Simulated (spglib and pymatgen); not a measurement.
RbLaS2: one structure

An unreduced description of a crystal follows.

```yaml
crystal:
  lattice:
    - [-4.58244, 5.20243, 4.09866]
    - [-7.42527, 12.68648, 4.97642]
    - [-3.45907, -2.47132, -0.73051]
  atoms:
    - { symbol: La, position: [0.00859, 0.65199, 0.49063] }
    - { symbol: Rb, position: [0.50859, 0.65199, 0.99063] }
    - { symbol: S, position: [0.27556, 0.11805, 0.22366] }
    - { symbol: S, position: [0.74162, 0.18592, 0.75759] }
```

Problem. What is the symmetry of this crystal? Give space group, standard cell and sites.

Solution. Trigonal, point group -3m, Pearson symbol hR4; the primitive cell holds 4 atoms. Sites, in one of the equivalent choices of origin:

Space group R-3m, hexagonal axes (No. 166); a = b = 4.3135 Å, c = 22.9771 Å, α = β = 90.00°, γ = 120.00°

| atom | site | symmetry | x | y | z |
|---|---|---|---|---|---|
| Rb | 3a | -3m | 0.0000 | 0.0000 | 0.0000 |
| La | 3b | -3m | 0.0000 | 0.0000 | 0.5000 |
| S | 6c | 3m | 0.0000 | 0.0000 | 0.2330 |

The structure is the DFT-relaxed one (GGA, GGA+U or r2SCAN) of Materials Project entry mp-9361. By spglib and pymatgen, symprec 0.01 Å.
